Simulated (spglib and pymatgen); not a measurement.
Space group P6₃/mmc (No. 194); a = 5.7264 Å, b = 5.7264 Å, c = 19.2852 Å, α = 90.00°, β = 90.00°, γ = 120.00°

```
atom  site  symmetry       x       y       z
----  ----  --------  ------  ------  ------
K       4f       3m.  0.6667  0.3333  0.0494
K       4e       3m.  0.0000  0.0000  0.1473
K       2d      -6m2  0.6667  0.3333  0.2500
As      4f       3m.  0.3333  0.6667  0.1209
Au      2c      -6m2  0.3333  0.6667  0.2500
```

Task: Generate every atomic position in the conventional cell.

Result: 16 atoms, in fractional coordinates:

```tsv
atom	x	y	z
K	0.3333	0.6667	0.5494
K	0.3333	0.6667	0.9506
K	0.6667	0.3333	0.0494
K	0.6667	0.3333	0.4506
K	0.0000	0.0000	0.1473
K	0.0000	0.0000	0.3527
K	0.0000	0.0000	0.6473
K	0.0000	0.0000	0.8527
K	0.3333	0.6667	0.7500
K	0.6667	0.3333	0.2500
As	0.3333	0.6667	0.1209
As	0.3333	0.6667	0.3791
As	0.6667	0.3333	0.6209
As	0.6667	0.3333	0.8791
Au	0.3333	0.6667	0.2500
Au	0.6667	0.3333	0.7500
```

Coordinates from mp-8683 of the Materials Project (computed, not measured). Analysis: spglib and pymatgen, 0.01 Å.
